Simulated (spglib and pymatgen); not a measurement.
```cif
data_Ba6Hf4O14
_chemical_formula_sum 'Ba6 Hf4 O14'
_space_group_name_H-M_alt 'I4/mmm'
_space_group_IT_number 139
_space_group_name_Hall '-I 4 2'
_cell_length_a 4.16602
_cell_length_b 4.16602
_cell_length_c 21.88382
_cell_angle_alpha 90.000
_cell_angle_beta 90.000
_cell_angle_gamma 90.000
loop_
_atom_site_label
_atom_site_type_symbol
_atom_site_symmetry_multiplicity
_atom_site_Wyckoff_symbol
_atom_site_fract_x
_atom_site_fract_y
_atom_site_fract_z
_atom_site_occupancy
Ba1 Ba 2 b 0.00000 0.00000 0.50000 1
Ba2 Ba 4 e 0.00000 0.00000 0.31405 1
Hf1 Hf 4 e 0.00000 0.00000 0.09638 1
O1 O 2 a 0.00000 0.00000 0.00000 1
O2 O 8 g 0.00000 0.50000 0.09556 1
O3 O 4 e 0.00000 0.00000 0.19110 1
```

Task: Describe the stacking of atomic layers parallel to (100) and the surface mesh of an ideal cut.

Result: Surface mesh 4.166 Å × 21.884 Å, angle 90.0°, area 91.17 Å². The stacking repeats (up to a lateral shift) every 2.083 Å. Layers (atoms within 0.1 Å grouped), per mesh:

| layer | height (Å) | atoms | formal charge | gap to next (Å) |
|---|---|---|---|---|
| 1 | 0.00 | Ba3 Hf2 O7 | 0 | 2.08 |

With formal charges Ba +2, Hf +4, O -2: every layer is neutral, Tasker type I (non-polar).

Structure: Materials Project mp-754128, relaxed with DFT. Worked out with spglib and pymatgen to 0.01 Å.
